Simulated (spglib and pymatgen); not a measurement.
## YbMgSn in P-62m

Space group P-62m (No. 189); a = 7.664 Å, b = 7.664 Å, c = 4.710 Å, α = 90.00°, β = 90.00°, γ = 120.00°

| atom | site | symmetry | x | y | z |
|---|---|---|---|---|---|
| Yb | 3g | m2m | 0.5724 | 0.5724 | 0.5000 |
| Mg | 3f | m2m | 0.2493 | 0.2493 | 0.0000 |
| Sn | 2c | -6.. | 0.3333 | 0.6667 | 0.0000 |
| Sn | 1b | -62m | 0.0000 | 0.0000 | 0.5000 |

**Question.** How many optical modes are there at Γ, of which symmetry, and which show in IR and Raman spectra?

**Answer.** Point group -6m2, 9 atoms in the primitive cell, 27 modes. Γ = 2A1' + 2A2' + 7E' + A1'' + 4A2'' + 2E''. Acoustic: E' + A2''. IR active: 6E' + 3A2''. Raman active: 2A1' + 6E' + 2E''. Silent: 2A2' + A1''. (Labels as in phonopy's character tables, standard setting.)

Structure: Materials Project mp-569745, relaxed with DFT. By spglib and pymatgen, symprec 0.01 Å.
